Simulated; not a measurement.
# Lattice dynamics of Mg2HN (built on the sites of a database entry of Ba2HN)

How does Mg2HN (built on the sites of a database entry of Ba2HN) vibrate, and is this structure a minimum?

Program: an electronic-structure code. Level of theory: DFT PBEsol, scalar-relativistic, plane waves, PAW. Results are calculated unless marked as measured.

The structure was built from a prototype and need not be the compound's stable phase.

## Step 1: The starting structure

Symmetry: R-3m, No. 166, trigonal system. Conventional cell: a = 2.909 Å, b = 2.909 Å, c = 14.809 Å, α = 90.00°, β = 90.00°, γ = 120.00°. Nearest to Mg lie 3 N at 2.00 Å and 3 H at 2.17 Å. H has 6 Mg at 2.17 Å nearest. N has 6 Mg at 2.00 Å nearest. Farther neighbours and most contacts between anions are not listed.

## Step 2: Coarse relaxation

A rough relaxation comes first, because large forces or stress need no tight tolerances yet.

The input, input.yaml:

```yaml
crystal:
  lattice:
    - [1.45471, 0.83987, 4.93646]
    - [-1.45471, 0.83987, 4.93646]
    - [0.0, -1.67975, 4.93646]
  atoms:
    - { symbol: Mg, position: [0.24004, 0.24004, 0.24004] }
    - { symbol: Mg, position: [0.75996, 0.75996, 0.75996] }
    - { symbol: H, position: [0.0, 0.0, 0.0] }
    - { symbol: "N", position: [0.5, 0.5, 0.5] }
kpoints:
  mp_grid: { grid: [9, 9, 9] }
hamiltonian:
  xc: pbesol
scf:
  occupations: { method: gaussian, width: 0.1 }
output:
  forces: true
  stress: true
  eigenvalues: true
relax:
  adjacent_minimum: "off"
  f_tol: 0.05
  max_steps: 80
  cell: { stress_tol: 0.5 }
```

Run with:

```
$ dft run input.yaml --threads 4 --pin off --max-ram 7168MiB --backend cpu --events-out ev --progress --plain --runs-dir out
```

Numbers of over 12 decimals in the logs are rounded to 6 here.

The program printed:

```text
The last accepted step is kept in <dir> (removed where the run ends without a failure and the disk answers)
[...]
cell:  # Å, volume = 44.0077 Å³
    - [1.584248, 0.914664, 5.061650]
    - [-1.584248, 0.914664, 5.061650]
    - [2.090107618939395e-17, -1.829334, 5.061649]
  atoms:
    - { symbol: Mg, position: [0.234295, 0.234295, 0.234295] }
    - { symbol: Mg, position: [0.765705, 0.765705, 0.765705] }
    - { symbol: H, position: [2.196317091509142e-19, 2.196317091509154e-19, 2.1963111694318893e-19] }
    - { symbol: N, position: [0.500000, 0.5, 0.5] }
[key lines of the parts left out:]
SCF converged after 7 iterations
Free energy (F): -4220.462587 eV
Fermi energy:    7.273659 eV
P = ⅓ Tr σ = 0.0975 GPa (0.975 kbar)
```

It took 12 s on 4 threads of Arm Neoverse N1, shared host; peak memory 0.36 GiB.

Step by step:

| step | energy less that of the first step (eV) | largest force component (eV/Å) | pressure (GPa) | volume (Å³) |
| --- | --- | --- | --- | --- |
| 1 | 0.0000 | 0.4722 | 24.39 | 36.19 |
| 2 | -0.5401 | 0.4506 | 11.12 | 40.16 |
| 3 | -0.6391 | 0.4682 | 4.20 | 42.29 |
| 4 | -0.6578 | 0.1709 | 0.88 | 43.34 |
| 5 | -0.6593 | 0.0160 | 0.00 | 43.54 |
| 6* | -0.6927 | 0.0138 | 0.92 | 43.54 |
| 7 | -0.6934 | 0.0040 | 0.10 | 44.01 |
| 8* | -0.6941 | 0.0041 | 0.10 | 44.01 |

Relaxation steps marked * repeat the geometry before them on a plane-wave basis chosen anew for their cell, so energy and pressure can jump there.

The run keeps the 12 symmetry operations that it works with, so distortions that break them were not tested.

| conventional cell, symmetrised | before | after | change |
| --- | --- | --- | --- |
| a (Å) | 2.909 | 3.168 | +8.9 % |
| b (Å) | 2.909 | 3.168 | +8.9 % |
| c (Å) | 14.809 | 15.185 | +2.5 % |
| volume (Å³/atom) | 9.05 | 11.00 | +21.6 % |

The atoms that moved most (Å, as changes of fractional coordinates times the final cell):

| atom | dx | dy | dz | length |
| --- | --- | --- | --- | --- |
| Mg2 | 0.000 | 0.000 | 0.087 | 0.087 |
| Mg1 | 0.000 | 0.000 | -0.087 | 0.087 |

Final coordinates:

```
Mg H N
1.0
     1.58425    0.91466    5.06165
    -1.58425    0.91466    5.06165
     0.00000   -1.82933    5.06165
Mg H N
2 1 1
Direct
  0.23429 0.23429 0.23429
  0.76571 0.76571 0.76571
  0.00000 0.00000 0.00000
  0.50000 0.50000 0.50000
```

This step gave:

| Quantity | Value |
| --- | --- |
| pressure | 0.09746 GPa |
| gap on the k-mesh | 1.165 eV |
| volume per atom | 11.00 Å³ |
| direct gap on mesh | 2.002 eV |

In this step the volume went from 9.05 to 11.00 Å³/atom.

## Step 3: Bringing the structure to rest

Harmonic phonons are second derivatives at a point where the forces vanish, and they are wanted at zero stress, so atoms and cell are relaxed first.

The input, input.yaml:

```yaml
crystal:
  lattice:
    - [1.5842479519, 0.9146642726, 5.0616501969]
    - [-1.5842479519, 0.9146642726, 5.0616501969]
    - [0.0, -1.829333672, 5.0616492704]
  atoms:
    - { symbol: Mg, position: [0.2342948492, 0.2342948492, 0.2342948492] }
    - { symbol: Mg, position: [0.7657051508, 0.7657051508, 0.7657051508] }
    - { symbol: H, position: [0.0, 0.0, 0.0] }
    - { symbol: "N", position: [0.5, 0.5, 0.5] }
kpoints:
  mp_grid: { grid: [9, 9, 9] }
hamiltonian:
  xc: pbesol
scf:
  occupations: { method: gaussian, width: 0.02 }
output:
  forces: true
  stress: true
  eigenvalues: true
  write_density: true
  write_potential: true
  elf: true
  volumetric_format: npy
relax:
  adjacent_minimum: "off"
  f_tol: 0.005
  max_steps: 80
  cell: { stress_tol: 0.05 }
```

The program printed:

```text
[...]
Crystal: 4 atoms, lattice volume = 44.008 Å³
Basis set: ecut = 420 eV, 845 PW (Γ), FFT grids on a1−a2, a2, −a2+a3, exchange–correlation on 48×72×48 points (8 copies of the dense FFT grid, shifted against one another)
Bands: 17, of which v1, the nominal top of the filled ones, is band 13 counted from 1 (12 counted from 0)
Symmetry: 12 space group operations
[...]
k-points: 85 of 729
[...]
SCF iter   1: F=—  HF=-4220.472507 eV  |F-HF|=—  |Δ(HF+E_count)|=         —  Δρ=7.67e-3  dr2=2.56e-2  ethr=1.77e-3  ⟨swp⟩=6.0  Hψ=6983  notcnv=0
[...]
SCF iter   6: F=-4220.462587 eV  HF=-4220.462587 eV  |F-HF|=1.73e-11  |Δ(HF+E_count)|=   4.34e-8  Δρ=9.14e-7  dr2=3.20e-10  ethr=1.62e-10  ⟨swp⟩=5.7  Hψ=7872  notcnv=0
SCF 1 converged in 6 iterations: F = -4220.462587 eV  dr2 = 3.20e-10
[...]
relax step   1: F+E_penalty+E_count = -4220.46258693 eV  Δ(F+E_penalty+E_count) = +0.000e0 eV  max|allowed force component| = 4.128e-3 eV/Å  Δτ_max = 0.0000 Å  P = +0.097 GPa  Ω = 44.008 Å³  (6 SCF iters, dr2 threshold 1.00e-7 eV, accepted)
Crystal: 4 atoms, lattice volume = 44.001 Å³
[...]
SCF iter   6: F=-4220.462622 eV  HF=-4220.462622 eV  |F-HF|=2.73e-12  |Δ(HF+E_count)|=  9.09e-13  Δρ=2.64e-8  dr2=1.25e-13  ethr=1.00e-12  ⟨swp⟩=4.0  Hψ=5862  notcnv=0
SCF 2 converged in 6 iterations: F = -4220.462622 eV  dr2 = 1.25e-13
relax step   2: F+E_penalty+E_count = -4220.46262196 eV  Δ(F+E_penalty+E_count) = -3.502e-5 eV  max|allowed force component| = 6.915e-3 eV/Å  Δτ_max = 0.0005 Å  P = +0.051 GPa  Ω = 44.001 Å³  energy of the carried Pulay correction = +5.451e-6 eV  (6 SCF iters, accepted)
Crystal: 4 atoms, lattice volume = 44.016 Å³
[...]
SCF iter   6: F=-4220.462605 eV  HF=-4220.462605 eV  |F-HF|=9.09e-13  |Δ(HF+E_count)|=    0.00e0  Δρ=1.61e-8  dr2=7.30e-14  ethr=1.00e-12  ⟨swp⟩=3.8  Hψ=5558  notcnv=0
SCF 3 converged in 6 iterations: F = -4220.462605 eV  dr2 = 7.30e-14
relax step   3: F+E_penalty+E_count = -4220.46260471 eV  Δ(F+E_penalty+E_count) = +1.724e-5 eV  max|allowed force component| = 3.535e-3 eV/Å  Δτ_max = 0.0001 Å  P = +0.026 GPa  Ω = 44.016 Å³  energy of the carried Pulay correction = -1.729e-5 eV  (6 SCF iters, accepted)
[...]
SCF iter   1: F=—  HF=-4220.462609 eV  |F-HF|=—  |Δ(HF+E_count)|=         —  Δρ=3.85e-6  dr2=6.68e-10  ethr=6.36e-8  ⟨swp⟩=3.9  Hψ=11257  notcnv=0
eigensolver tolerance schedule: the retry pair's looser diagonalisation over-reported the residual by 24747.57 of it (diagonalisation noise at 1.03 of the residual, at the tolerance the schedule requests for it); recorded, not acted on — ethr = c·dr2/N_el stays at c = 1.0e-1
[...]
SCF iter   2: F=—  HF=-4220.462627 eV  |F-HF|=—  |Δ(HF+E_count)|=   1.81e-5  Δρ=2.04e-6  dr2=1.88e-10  ethr=2.57e-12  ⟨swp⟩=3.0  Hψ=2952  notcnv=0
[...]
SCF iter   7: F=-4220.462627 eV  HF=-4220.462627 eV  |F-HF|=9.09e-13  |Δ(HF+E_count)|=  9.09e-13  Δρ=1.44e-9  dr2=3.08e-16  ethr=1.00e-12  ⟨swp⟩=2.6  Hψ=4222  notcnv=0
SCF 4 converged in 7 iterations: F = -4220.462627 eV  dr2 = 3.08e-16
relax step   4: F+E_penalty+E_count = -4220.46262741 eV  Δ(F+E_penalty+E_count) = -2.269e-5 eV  max|allowed force component| = 3.552e-3 eV/Å  Δτ_max = 0.0000 Å  P = +0.026 GPa  Ω = 44.016 Å³  stress off target by 2.87e-2 GPa  SCF on the basis re-selected at this cell (its energy is not comparable with the rows above)  (7 SCF iters)
[...]
SCF converged after 7 iterations
Free energy (F): -4220.462627 eV
[...]
Internal energy: -4220.462627 eV  (E = F + TS)
E sigma→0 (E₀):  -4220.462627 eV
Fermi energy:    7.266835 eV
[...]
--- Forces (eV/Å), atoms counted from 1 ---
  atom   1  Mg    -0.00000000    -0.00000000     0.00355165
  atom   2  Mg     0.00000000     0.00000000    -0.00355165
  atom   3  H      0.00000000     0.00000000     0.00000000
  atom   4  N      0.00000000     0.00000000    -0.00000000
  max |Σ_I F_I| component: 4.63e-18 eV/Å
--- Stress (GPa, compression-positive) ---
        0.024973       0.000000       0.000000
        0.000000       0.024973      -0.000000
        0.000000      -0.000000       0.028653
  P = ⅓ Tr σ = 0.0262 GPa (0.262 kbar)
--- Band table (eV; the first three rows and the last of 85) ---
  k-point 0: bands = [... 9 lower, 0.8331, 3.2042, 6.6822, 6.6822, 12.6295, 12.7078, 15.3741, 18.7165]
  k-point 1: bands = [... 9 lower, 0.9704, 3.4069, 6.0805, 6.5724, 12.4419, 13.3365, 14.2891, 17.5879]
  k-point 2: bands = [... 9 lower, 1.3515, 3.9385, 4.9171, 6.3132, 11.8201, 11.9962, 14.5786, 16.4043]
  k-point 84: bands = [... 9 lower, -0.0947, 5.8498, 5.9420, 6.5717, 9.6013, 14.4384, 14.9500, 16.8875]
--- Relaxed structure (3 steps of the walk, 3 accepted, 1 SCFs on fresh bases) ---
[...]
cell:  # Å, volume = 44.0164 Å³
    - [1.585140, 0.915179, 5.056957]
    - [-1.585140, 0.915179, 5.056957]
    - [0, -1.830363, 5.056957]
  atoms:
    - { symbol: Mg, position: [0.234324, 0.234324, 0.234324] }
    - { symbol: Mg, position: [0.765676, 0.765676, 0.765676] }
    - { symbol: H, position: [0, 0, 0] }
    - { symbol: N, position: [0.500000, 0.500000, 0.500000] }
```

It took 7 s on 4 threads; peak memory 0.37 GiB.

The steps of the relaxation:

| step | energy less that of the first step (eV) | largest force component (eV/Å) | pressure (GPa) | volume (Å³) |
| --- | --- | --- | --- | --- |
| 1 | 0.0000 | 0.0041 | 0.10 | 44.01 |
| 2 | 0.0000 | 0.0069 | 0.05 | 44.00 |
| 3 | 0.0000 | 0.0035 | 0.03 | 44.02 |
| 4* | 0.0000 | 0.0036 | 0.03 | 44.02 |

Relaxation steps marked * repeat the geometry before them on a plane-wave basis chosen anew for their cell, so energy and pressure can jump there.

Forces are held to the 12 operations that the run works with; a distortion that breaks them can't arise in this run.

| conventional cell, symmetrised | before | after | change |
| --- | --- | --- | --- |
| a (Å) | 3.168 | 3.170 | +0.1 % |
| b (Å) | 3.168 | 3.170 | +0.1 % |
| c (Å) | 15.185 | 15.171 | -0.1 % |
| volume (Å³/atom) | 11.00 | 11.00 | +0.0 % |

Final coordinates:

```
Mg H N
1.0
     1.58514    0.91518    5.05696
    -1.58514    0.91518    5.05696
     0.00000   -1.83036    5.05696
Mg H N
2 1 1
Direct
  0.23432 0.23432 0.23432
  0.76568 0.76568 0.76568
  0.00000 0.00000 0.00000
  0.50000 0.50000 0.50000
```

Numbers from this step:

```yaml
pressure: 0.02620 GPa
gap_on_the_k_mesh: 1.167 eV
```

ELF in the ac plane of the conventional cell at fractional y = 0.000, with atoms of Mg and H and N within 0.2 Å of it. It is the smooth field of the valence electrons, not physical close to the nuclei.

Ten even steps from '0' (0.36 × 1e-1) to '9' (9.94 × 1e-1), each cell a mean:
```
99975210136899
44321000001234
00111111111110
00135666654210
21113567652111
23310233310133
22100122210012
00023566653100
00113455542100
32210000001123
77653000013567
35786411257874
56776310146776
66542000002466
21111111111111
00123566653100
00012455542100
22200111100122
23211344420133
11124677753101
00134555544210
11111000011110
66531000012356
99986310147999
```
Columns run along a (3.2 Å), rows up along c (15.2 Å), edges of the conventional cell, whose origin can differ from the input's. Atoms in or near the plane, at fractional coordinates: Mg at (0.00, 0.23), Mg at (0.00, 0.77), H at (0.00, 0.00), N at (0.00, 0.50).

Electrostatic potential energy in the ac plane of the conventional cell at fractional y = 0.000, with atoms of Mg and H and N within 0.2 Å of it. With pseudopotentials it is smooth inside the atoms' cores, unlike the true potential.

Ten even steps from '0' (-49 eV) to '9' (9 eV), each cell a mean:
```
67999999999997
99999988899999
99999988899999
99999999999999
45789999999864
00268999998510
45689999998764
99999999999999
99999999999999
99999988899999
89999988899999
01589999999731
23699999999853
99999888899999
99999999999999
99999999999999
88999999999998
22578999998742
00268999998510
67899999999877
99999999999999
99999888899999
99999999999999
46999999999985
```
Columns run along a (3.2 Å; values clipped at the 3rd and 97th percentile), rows up along c (15.2 Å), edges of the conventional cell, whose origin can differ from the input's. Atoms in or near the plane, at fractional coordinates: Mg at (0.00, 0.23), Mg at (0.00, 0.77), H at (0.00, 0.00), N at (0.00, 0.50).

Valence density in the ac plane of the conventional cell at fractional y = 0.000, with atoms of Mg and H and N within 0.2 Å of it. It is the smooth field of the valence electrons, not physical close to the nuclei.

Ten steps, logarithmic in the rise over the least value, from '0' (0 e/Å³) to '9' (23 e/Å³), each cell a mean:
```
22110000000112
00000000000000
00000111110000
00011122211000
55211112111135
99620000001379
54200000000135
00000000000000
00000000000000
00000000000000
22211000001122
55432100012355
55432100012345
21110000000111
00000000000000
00000000000000
00000000000000
76410000000257
98621111101379
32111122211112
00001122111000
00000011100000
10000000000000
32110000000123
```
Columns run along a (3.2 Å), rows up along c (15.2 Å), edges of the conventional cell, whose origin can differ from the input's. Atoms in or near the plane, at fractional coordinates: Mg at (0.00, 0.23), Mg at (0.00, 0.77), H at (0.00, 0.00), N at (0.00, 0.50).

In this step the volume went from 11.00 to 11.00 Å³/atom.

## Step 4: Tight relaxation

Phonons need a cell at rest on their own settings, so the relaxation is repeated with tight tolerances on forces and stress, using the mesh and the filling of the phonon run that follows.

The input, input.yaml:

```yaml
crystal:
  lattice:
    - [1.5851395433, 0.9151790346, 5.0569574936]
    - [-1.5851395433, 0.9151790346, 5.0569574936]
    - [0.0, -1.8303631914, 5.0569565666]
  atoms:
    - { symbol: Mg, position: [0.2343240968, 0.2343240968, 0.2343240968] }
    - { symbol: Mg, position: [0.7656759032, 0.7656759032, 0.7656759032] }
    - { symbol: H, position: [0.0, 0.0, 0.0] }
    - { symbol: "N", position: [0.5, 0.5, 0.5] }
kpoints:
  mp_grid: { grid: [9, 9, 9] }
hamiltonian:
  xc: pbesol
scf:
  occupations: { method: fixed }
output:
  forces: true
  stress: true
  eigenvalues: true
relax:
  adjacent_minimum: "off"
  f_tol: 0.001
  max_steps: 60
  cell: { stress_tol: 0.01 }
```

The program printed:

```text
[...]
Crystal: 4 atoms, lattice volume = 44.016 Å³
Basis set: ecut = 420 eV, 845 PW (Γ), FFT grids on a1−a3, a2−a3, a3, exchange–correlation on 48×48×72 points (8 copies of the dense FFT grid, shifted against one another)
Bands: 17, of which v1, the nominal top of the filled ones, is band 13 counted from 1 (12 counted from 0)
Symmetry: 12 space group operations
[...]
--- Relaxed structure (3 steps of the walk, 3 accepted, 1 SCFs on fresh bases) ---
[...]
cell:  # Å, volume = 44.0278 Å³
    - [1.585217, 0.915224, 5.057768]
    - [-1.585217, 0.915224, 5.057768]
    - [0, -1.830453, 5.057767]
  atoms:
    - { symbol: Mg, position: [0.234329, 0.234329, 0.234329] }
    - { symbol: Mg, position: [0.765671, 0.765671, 0.765671] }
    - { symbol: H, position: [0, 0, 0] }
    - { symbol: N, position: [0.5, 0.5, 0.5] }
[key lines of the parts left out:]
SCF converged after 5 iterations
Free energy (F): -4220.462632 eV
Fermi energy:    6.681875 eV
P = ⅓ Tr σ = -0.0019 GPa (-0.019 kbar)
```

Run time: 5.8 s. Hardware: 4 threads; peak memory 0.36 GiB; 21 s of CPU time.

Little changed from the start: no atom moved by 0.005 Å and no cell edge by 0.1 %.

Numbers from this step:

```yaml
pressure: -0.001889 GPa
gap_on_the_k_mesh: 1.166 eV
volume_per_atom: 11.01 Å³
direct_gap_on_mesh: 2.001 eV
```

The largest force component left is 0.23 meV/Å and the pressure is -0.002 GPa, within the tolerances set. The cell now holds 11.01 Å³/atom.

(Continued in part 2 of 3.)

[Logs are printed without paths, hosts, clocks, repeated set-up lines and the standing remarks that a program may print on its own settings, such as how far it seeks lower states.]

[Hosts, paths, dates, database ids (printed as entryN), source tags and the programs' standing remarks are cut or masked in the printed files.]
